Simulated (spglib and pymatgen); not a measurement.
**HoAgPb structure problem**

The cell below is in an arbitrary setting: basis, origin, orientation and order of atoms are not standard.

```yaml
crystal:
  lattice:
    - [-2.37941, -4.12126, 7.47968]
    - [-2.37941, 4.12126, 0.00000]
    - [0.00000, 0.00000, -7.47968]
  atoms:
    - { symbol: Ag, position: [0.11889, 0.22373, 0.57595] }
    - { symbol: Ag, position: [0.45222, 0.89040, 0.40928] }
    - { symbol: Ho, position: [0.78556, 0.55707, 0.06261] }
    - { symbol: Ho, position: [0.78556, 0.55707, 0.56261] }
    - { symbol: Pb, position: [0.11889, 0.22373, 0.17698] }
    - { symbol: Pb, position: [0.45222, 0.89040, 0.01031] }
```

### Question
Find the space group, the conventional cell and the occupied Wyckoff positions.

### Answer
Hexagonal, point group 6mm, Pearson symbol hP6; the primitive cell holds 6 atoms. Sites, in one of the equivalent choices of origin:

Space group P6₃mc (No. 186); a = 4.759 Å, b = 4.759 Å, c = 7.480 Å, α = 90.00°, β = 90.00°, γ = 120.00°

```
atom  site  symmetry       x       y       z
----  ----  --------  ------  ------  ------
Ho      2a       3m.  0.0000  0.0000  0.0136
Ag      2b       3m.  0.6667  0.3333  0.3336
Pb      2b       3m.  0.3333  0.6667  0.2326
```

Coordinates from mp-31449 of the Materials Project (computed, not measured). Worked out with spglib and pymatgen to 0.01 Å.
